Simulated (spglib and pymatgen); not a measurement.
**Lu₂MgGe₂: one structure**

Data:

```cif
data_Ge4Lu4Mg2
_chemical_formula_sum 'Mg2 Lu4 Ge4'
_space_group_name_H-M_alt 'P 1'
_space_group_IT_number 1
_cell_length_a 7.10267
_cell_length_b 7.10267
_cell_length_c 4.13220
_cell_angle_alpha 90.000
_cell_angle_beta 90.000
_cell_angle_gamma 90.000
loop_
_space_group_symop_operation_xyz
  'x, y, z'
loop_
_atom_site_label
_atom_site_type_symbol
_atom_site_fract_x
_atom_site_fract_y
_atom_site_fract_z
_atom_site_occupancy
Mg1 Mg 0.00000 0.00000 0.00000 1
Mg2 Mg 0.50000 0.50000 0.00000 1
Lu1 Lu 0.32320 0.17680 0.50000 1
Lu2 Lu 0.67680 0.82320 0.50000 1
Lu3 Lu 0.82320 0.32320 0.50000 1
Lu4 Lu 0.17680 0.67680 0.50000 1
Ge1 Ge 0.62498 0.12498 0.00000 1
Ge2 Ge 0.37502 0.87502 0.00000 1
Ge3 Ge 0.87502 0.62498 0.00000 1
Ge4 Ge 0.12498 0.37502 0.00000 1
```

Problem. Reduce this cell to its standard setting and name the space group.

Solution. Tetragonal, point group 4/mmm, Pearson symbol tP10; the primitive cell holds 10 atoms. Sites, in one of the equivalent choices of origin:

Space group P4/mbm (No. 127); a = b = 7.103 Å, c = 4.132 Å, α = β = γ = 90.00°

```json
[
 {"atom": "Mg", "site": "2a", "symmetry": "4/m..", "x": "0.0000", "y": "0.0000", "z": "0.0000"},
 {"atom": "Lu", "site": "4h", "symmetry": "m.2m", "x": "0.3232", "y": "0.1768", "z": "0.5000"},
 {"atom": "Ge", "site": "4g", "symmetry": "m.2m", "x": "0.1250", "y": "0.3750", "z": "0.0000"}
]
```

Structure: Materials Project mp-865129, relaxed with DFT. Worked out with spglib and pymatgen to 0.01 Å.
